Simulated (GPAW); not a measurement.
A self-consistent single point of Os (P1, 4 atoms in the cell) with GPAW.

Level of theory: PBE, GPAW PAW datasets PBE (gpaw-data 1.0.1) (plane waves; GPAW).

The change in words: atoms moved at random. Reference geometry:
```yaml
crystal:
  lattice:
    - [2.75459, 0.00000, 0.00000]
    - [-1.37729, 2.38555, 0.00000]
    - [0.00000, 0.00000, 8.86291]
  atoms:
    - { symbol: Os, position: [0.00000, 0.00000, 0.00000] }
    - { symbol: Os, position: [0.00000, 0.00000, 0.50000] }
    - { symbol: Os, position: [0.33333, 0.66667, 0.25000] }
    - { symbol: Os, position: [0.66667, 0.33333, 0.75000] }
```

Reference input (self-consistent single point, DFT PBE, plane waves, GPAW PAW datasets PBE (gpaw-data 1.0.1)): mode = pw; ecut = 550 eV; xc = PBE; kpts = 9 9 3; mesh shift (steps) = 0 0 0; occupations.name = methfessel-paxton; occupations.width = 0.1 eV; occupations.order = 0; nbands = -8; convergence.density = 1e-05 e/electron; convergence.energy = 1e-05 eV/electron; symmetry.symmorphic = false. This run's input differs from it in these lines:

```diff
@@ -8,6 +8,6 @@
                     [0.000000, 0.000000, 8.862911]],
-              positions=[[0.000000, 0.000000, 0.000000],
-                         [0.000000, 0.000000, 4.431456],
-                         [-0.000001, 1.590364, 2.215728],
-                         [1.377296, 0.795181, 6.647183]],
+              positions=[[-0.010064, -0.017579, -0.007799],
+                         [0.017807, -0.007002, 4.454402],
+                         [-0.053215, 1.604243, 2.210702],
+                         [1.422769, 0.805882, 6.637053]],
               pbc=True)
```

Output (repeated stretches shortened):

```
     iter     time        total  log10-change:
                         energy   eigst   dens
iter:   1 --:--:--   -44.857891
iter:   2 --:--:--   -44.896696   -0.71  -1.41
iter:   3 --:--:--   -47.893952   -1.02  -1.41
iter:   4 --:--:--   -44.463006   -0.54  -1.11
iter:   5 --:--:--   -44.546086   -1.86  -1.95
   [... 3 lines left out ...]
iter:   9 --:--:--   -44.339379   -4.00  -2.28
iter:  10 --:--:--   -44.316515   -2.53  -2.31
iter:  11 --:--:--   -44.316129   -4.07  -3.15
iter:  12 --:--:--   -44.315690   -4.49  -3.20
iter:  13 --:--:--   -44.315628c  -5.58  -3.37
iter:  14 --:--:--   -44.315660c  -4.70  -3.49
iter:  15 --:--:--   -44.315606c  -5.49  -3.63
iter:  16 --:--:--   -44.315604c  -6.62  -3.97
iter:  17 --:--:--   -44.315606c  -6.80  -4.05
iter:  18 --:--:--   -44.315609c  -6.98  -4.20
iter:  19 --:--:--   -44.315611c  -7.14  -4.36
iter:  20 --:--:--   -44.315611c  -7.36  -4.47
iter:  21 --:--:--   -44.315610c  -8.04c -4.51
iter:  22 --:--:--   -44.315609c  -8.08c -4.55
iter:  23 --:--:--   -44.315609c  -8.18c -4.66
iter:  24 --:--:--   -44.315609c  -8.85c -4.73
iter:  25 --:--:--   -44.315610c  -9.08c -4.79
iter:  26 --:--:--   -44.315609c  -8.27c -4.87
iter:  27 --:--:--   -44.315609c  -9.17c -5.05c
Converged after 27 iterations.

Dipole moment: (-0.173802, 0.537462, 0.459658) |e|*Ang

Energy contributions relative to reference atoms: (reference = -1875695.828154)

Kinetic:         -5.592826
Potential:       -0.483361
External:        +0.000000
XC:             -37.518488
Entropy (-ST):   -0.021216
Local:           -0.710327
SIC:             +0.000000
--------------------------
Free energy:    -44.326217
Extrapolated:   -44.315609

Showing only first 2 kpts
 Kpt  Band  Eigenvalues  Occupancy
  0    26     12.68209    2.00000
  0    27     14.02015    2.00000
  0    28     14.29330    2.00000
  0    29     14.78537    1.99509

  1    26     12.47853    2.00000
  1    27     13.83208    2.00000
  1    28     14.28753    2.00000
  1    29     14.53212    2.00000

Fermi level: 14.98425

No gap
No difference between direct/indirect transitions
Energy (eV): -44.315609

Forces in eV/Ang:
  0 Os    0.04312    0.16120    0.08674
  1 Os   -0.08474    0.11192   -0.38131
  2 Os    0.45163   -0.14504    0.07724
  3 Os   -0.41005   -0.12798    0.21724

Stress tensor:
     0.048489     0.007477    -0.000195
     0.007477     0.048789     0.000252
    -0.000195     0.000252     0.050416
Stress (GPa, Voigt): [ 7.7688  7.8168  8.0775  0.0403 -0.0312  1.1979]
```

The run converged in 27 iterations. GPAW prints stress with tension positive. Against the reference run the free energy rises by 8.1 meV/atom, the pressure goes from -8.16 to -7.89 GPa and the largest force goes from 0.000 to 0.481 eV/Å.

The starting cell was generated: these elements placed on a structure prototype, without a prior relaxation; it need not be a known phase or ordering of this composition. Its lattice was rescaled by a random factor within 2.5 % of one. For this run, on top of that: atoms moved at random. Spin polarisation is off. With a pressure of about -8 GPa the cell is away from its equilibrium volume at this level.

Cost on one core of a shared machine: roughly 2 min.
